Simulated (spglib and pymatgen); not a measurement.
## K$_{2}$FeH$_{4}$(SO$_{5}$)$_{2}$: a form to analyse

K$_{2}$FeH$_{4}$(SO$_{5}$)$_{2}$: triclinic, a = 6.5720 Å, b = 7.4655 Å, c = 10.7997 Å, α = 72.90°, β = 73.87°, γ = 69.76°.

Question: Compute d for (103) and (0 3 -1) and their interplanar angle.

Answer: d(103) = 3.228 Å, d(0 3 -1) = 2.125 Å, angle between normals 121.2°; both lie in the zone [-9 1 3].

Question: Compute d for (132) and (1 1 -2) and their interplanar angle.

Answer: d(132) = 2.451 Å, d(1 1 -2) = 3.172 Å, angle between normals 73.1°; both lie in the zone [-4 2 -1].

Question: Give the spacings of the planes (-1 3 0) and (332) and the angle between them.

Answer: d(-1 3 0) = 1.954 Å, d(332) = 1.904 Å, angle between normals 77.9°; both lie in the zone [3 1 -6].

Structure: Materials Project mp-697221, relaxed with DFT. (spglib and pymatgen; tolerance 0.01 Å.)
